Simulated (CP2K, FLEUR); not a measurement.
A CP2K input for a self-consistent single point of Li2MgZrO4 (P1, 8 atoms in the cell) (DFT LDA (Pade form), GPW, DZVP-MOLOPT-SR-GTH basis, GTH-PADE potentials (GTH_POTENTIALS)):

```
&GLOBAL
  PROJECT scf
  RUN_TYPE ENERGY_FORCE
  PRINT_LEVEL LOW
&END GLOBAL
&FORCE_EVAL
  METHOD Quickstep
  STRESS_TENSOR ANALYTICAL
  &DFT
    BASIS_SET_FILE_NAME BASIS_MOLOPT
    POTENTIAL_FILE_NAME GTH_POTENTIALS
    &QS
      METHOD GPW
      EPS_DEFAULT 1E-10
    &END QS
    &MGRID
      CUTOFF 1000
      REL_CUTOFF 40
      NGRIDS 5
    &END MGRID
    &SCF
      SCF_GUESS ATOMIC
      EPS_SCF 1E-7
      MAX_SCF 100
      ADDED_MOS 9
      &DIAGONALIZATION
        ALGORITHM STANDARD
      &END DIAGONALIZATION
      &MIXING
        METHOD BROYDEN_MIXING
        ALPHA 0.2
        NBUFFER 12
        BETA 1.5
      &END MIXING
      &SMEAR ON
        METHOD FERMI_DIRAC
        ELECTRONIC_TEMPERATURE [K] 580.23
      &END SMEAR
    &END SCF
    &KPOINTS
      SCHEME MONKHORST-PACK 4 4 5
      GAMMA_CENTERED T
    &END KPOINTS
    &XC
      &XC_FUNCTIONAL PADE
      &END XC_FUNCTIONAL
    &END XC
    &PRINT
      &MO
        EIGENVALUES T
        OCCUPATION_NUMBERS T
        NDIGITS 8
        FILENAME mo
        &EACH
          QS_SCF 0
        &END EACH
        ADD_LAST NUMERIC
      &END MO
      &MULLIKEN OFF
      &END MULLIKEN
    &END PRINT
  &END DFT
  &SUBSYS
    &CELL
      A 5.43390000 0.00000000 0.00000000
      B 2.09048300 5.01569100 0.00000000
      C -3.76219200 -2.50784500 3.01395100
      PERIODIC XYZ
    &END CELL
    &COORD
      SCALED
      Li       0.51006600     0.49633000     0.00460600
      Li       0.73798900     0.24347500     0.48965800
      Mg       0.25382900     0.74173700     0.49903000
      Zr      -0.00014200    -0.00221500     0.00690000
      O        0.76415300     0.77397200    -0.00031000
      O        0.22433800     0.22365900    -0.00971400
      O        0.01402500     0.52385200     0.49907500
      O        0.49574300     0.99919000     0.51075500
    &END COORD
    &KIND Li
      BASIS_SET DZVP-MOLOPT-SR-GTH-q3
      POTENTIAL GTH-PADE-q3
    &END KIND
    &KIND Mg
      BASIS_SET DZVP-MOLOPT-SR-GTH-q10
      POTENTIAL GTH-PADE-q10
    &END KIND
    &KIND Zr
      BASIS_SET DZVP-MOLOPT-SR-GTH-q12
      POTENTIAL GTH-PADE-q12
    &END KIND
    &KIND O
      BASIS_SET DZVP-MOLOPT-SR-GTH-q6
      POTENTIAL GTH-PADE-q6
    &END KIND
  &END SUBSYS
  &PRINT
    &FORCES ON
    &END FORCES
    &STRESS_TENSOR ON
    &END STRESS_TENSOR
  &END PRINT
&END FORCE_EVAL
```

**Question.** Give the FLEUR input for the same structure, mesh, smearing and functional.

**Answer.** This is the input that was run; spellings and numerical settings could be chosen otherwise.

Input of the input generator:

```
scf Li2MgZrO4
&input film=f /
-4.0273559709 4.0273559709 8.5442738403
4.0273559709 -4.0273559709 8.5442738403
4.0273559709 4.0273559709 -8.5442738403
1.0
1.0 1.0 1.0

8
3 0.5100660000 0.4963300000 0.0046060000
3 0.7379890000 0.2434750000 0.4896580000
12 0.2538290000 0.7417370000 0.4990300000
40 -0.0001420000 -0.0022150000 0.0069000000
8 0.7641530000 0.7739720000 -0.0003100000
8 0.2243380000 0.2236590000 -0.0097140000
8 0.0140250000 0.5238520000 0.4990750000
8 0.4957430000 0.9991900000 0.5107550000

&comp jspins=1 /
&exco xctyp='pz' /
&kpt div1=4 div2=4 div3=5 gamma=t /
&end /
```

```xml
<?xml version="1.0" encoding="UTF-8" standalone="no"?>
<fleurInput fleurInputVersion="0.39">
   <comment>
      scf Li2MgZrO4                                                                                       
   </comment>
   <calculationSetup>
      <cutoffs Kmax="4.7" Gmax="18.8" GmaxXC="18.8" numbands="0"/>
      <scfLoop itmax="100" minDistance="0.00001" maxIterBroyd="25" imix="Anderson" alpha="0.05" precondParam="0.0" spinf="2.0"/>
      <coreElectrons ctail="T" frcor="F" kcrel="0" coretail_lmax="0"/>
      <xcFunctional name="pz" relativisticCorrections="F"/>
      <magnetism jspins="1"/>
      <soc l_soc="F" theta="0.0" phi="0.0" spav="F"/>
      <expertModes spex="0" secvar="F"/>
      <geometryOptimization l_f="T" forcealpha="1.0" forcemix="BFGS" epsdisp="0.00001" epsforce="0.00001"/>
      <ldaU l_linMix="F" mixParam="0.05" spinf="1.0"/>
   </calculationSetup>
   <cell>
      <bzIntegration valenceElectrons="48.0" mode="hist" fermiSmearingEnergy="0.00183747">
         <kPointListSelection listName="default-1"/>
         <!-- k-points included here -->
         <xi:include xmlns:xi="http://www.w3.org/2001/XInclude" href="kpts.xml"> </xi:include>
      </bzIntegration>
      <!-- symmetry operations included here -->
      <xi:include xmlns:xi="http://www.w3.org/2001/XInclude" href="sym.xml"> </xi:include>
      <bulkLattice scale="1.0">
         <bravaisMatrix>
            <row-1>   -4.0273559709000004     4.0273559709000004     8.5442738403000007</row-1>
            <row-2>    4.0273559709000004    -4.0273559709000004     8.5442738403000007</row-2>
            <row-3>    4.0273559709000004     4.0273559709000004    -8.5442738403000007</row-3>
         </bravaisMatrix>
      </bulkLattice>
   </cell>
   <atomSpecies>
      <species name="Lithium (Li)" element="Li" atomicNumber="3">
         <mtSphere radius="2.31" gridPoints="813" logIncrement="0.012"/>
         <atomicCutoffs lmax="10" lnonsphr="8"/>
         <electronConfig flipSpins="F">
            <coreConfig>(1s1/2)</coreConfig>
            <valenceConfig>(2s1/2)</valenceConfig>
            <stateOccupation state="(2s1/2)" spinUp="0.5" spinDown="0.5"/>
         </electronConfig>
         <energyParameters s="2" p="2" d="3" f="4"/>
      </species>
      <species name="Magnesium (Mg)" element="Mg" atomicNumber="12">
         <mtSphere radius="2.30" gridPoints="811" logIncrement="0.014"/>
         <atomicCutoffs lmax="10" lnonsphr="8"/>
         <electronConfig flipSpins="F">
            <coreConfig>(1s1/2)</coreConfig>
            <valenceConfig>(2s1/2) (2p1/2) (2p3/2) (3s1/2)</valenceConfig>
         </electronConfig>
         <energyParameters s="3" p="3" d="3" f="4"/>
         <lo type="SCLO" l="0" n="2" eDeriv="0"/>
         <lo type="SCLO" l="1" n="2" eDeriv="0"/>
      </species>
      <species name="Zirconium (Zr)" element="Zr" atomicNumber="40">
         <mtSphere radius="2.26" gridPoints="797" logIncrement="0.016"/>
         <atomicCutoffs lmax="10" lnonsphr="8"/>
         <electronConfig flipSpins="F">
            <coreConfig>(1s1/2) (2s1/2) (2p1/2) (2p3/2) (3s1/2) (3p1/2) (3p3/2) (3d3/2) (3d5/2)</coreConfig>
            <valenceConfig>(4s1/2) (4p1/2) (4p3/2) (5s1/2) (4d3/2) (4d5/2)</valenceConfig>
            <stateOccupation state="(4d3/2)" spinUp="0.4" spinDown="0.4"/>
            <stateOccupation state="(4d5/2)" spinUp="0.6" spinDown="0.6"/>
         </electronConfig>
         <energyParameters s="5" p="5" d="4" f="4"/>
         <lo type="SCLO" l="0" n="4" eDeriv="0"/>
         <lo type="SCLO" l="1" n="4" eDeriv="0"/>
      </species>
      <species name="Oxygen (O)" element="O" atomicNumber="8">
         <mtSphere radius="1.27" gridPoints="451" logIncrement="0.023"/>
         <atomicCutoffs lmax="6" lnonsphr="4"/>
         <electronConfig flipSpins="F">
            <coreConfig>(1s1/2)</coreConfig>
            <valenceConfig>(2s1/2) (2p1/2) (2p3/2)</valenceConfig>
            <stateOccupation state="(2p1/2)" spinUp="0.6666666666667" spinDown="0.6666666666667"/>
            <stateOccupation state="(2p3/2)" spinUp="1.3333333333333" spinDown="1.3333333333333"/>
         </electronConfig>
         <energyParameters s="2" p="2" d="3" f="4"/>
      </species>
   </atomSpecies>
   <atomGroups>
      <atomGroup species="Lithium (Li)">
         <relPos label="                   1">-.4899340000 .4963300000 .0046060000</relPos>
         <force calculate="T" relaxXYZ="TTT"/>
      </atomGroup>
      <atomGroup species="Lithium (Li)">
         <relPos label="                   2">-.2620110000 .2434750000 .4896580000</relPos>
         <force calculate="T" relaxXYZ="TTT"/>
      </atomGroup>
      <atomGroup species="Magnesium (Mg)">
         <relPos label="                   3">.2538290000 -.2582630000 .4990300000</relPos>
         <force calculate="T" relaxXYZ="TTT"/>
      </atomGroup>
      <atomGroup species="Zirconium (Zr)">
         <relPos label="                   4">-.0001420000 -.0022150000 .0069000000</relPos>
         <force calculate="T" relaxXYZ="TTT"/>
      </atomGroup>
      <atomGroup species="Oxygen (O)">
         <relPos label="                   5">-.2358470000 -.2260280000 -.0003100000</relPos>
         <force calculate="T" relaxXYZ="TTT"/>
      </atomGroup>
      <atomGroup species="Oxygen (O)">
         <relPos label="                   6">.2243380000 .2236590000 -.0097140000</relPos>
         <force calculate="T" relaxXYZ="TTT"/>
      </atomGroup>
      <atomGroup species="Oxygen (O)">
         <relPos label="                   7">.0140250000 -.4761480000 .4990750000</relPos>
         <force calculate="T" relaxXYZ="TTT"/>
      </atomGroup>
      <atomGroup species="Oxygen (O)">
         <relPos label="                   8">.4957430000 -.0008100000 -.4892450000</relPos>
         <force calculate="T" relaxXYZ="TTT"/>
      </atomGroup>
   </atomGroups>
   <output dos="F" band="F" slice="F">
      <checks vchk="F" cdinf="F"/>
      <bandDOS minEnergy="-.5*Htr" maxEnergy="0.5*Htr" sigma="0.015" storeEVData="T"/>
      <vacuumDOS vacdos="F" integ="F" star="F" nstars="0" locx1="0.0" locy1="0.0" locx2="0.0" locy2="0.0" nstm="0" tworkf="0.0"/>
      <unfoldingBand unfoldBand="F" supercellX="1" supercellY="1" supercellZ="1"/>
      <plotting iplot="0" polar="F">
         <plot TwoD="T" vec1="  1.0  0.0  0.0" vec2="  0.0  1.0  0.0" vec3="  0.0  0.0  1.0" zero="  0.0  0.0  0.0" file="plot"/>
      </plotting>
      <chargeDensitySlicing numkpt="0" minEigenval="0.0" maxEigenval="0.0" nnne="0" pallst="F"/>
      <specialOutput eonly="F"/>
      <magneticCircularDichroism mcd="F" energyLo="-10.0" energyUp="0.0"/>
   </output>
  <!-- We include the file relax.xml here to enable relaxations (see documentation) -->
  <xi:include xmlns:xi="http://www.w3.org/2001/XInclude" href="relax.xml"> <xi:fallback/> </xi:include>
</fleurInput>
```

Basis, cutoffs, solver keys and any potentials are the target program's own. This input uses DFT, LDA (Perdew-Zunger), all-electron FLAPW (FLEUR), scalar-relativistic valence. LDA parametrisations can differ slightly between programs.

The starting cell comes from a database of computed structures (which also holds hypothetical and non-ambient phases and stackings), without a prior relaxation at this level. Its atoms were displaced at random from the sites of space group no. 119.
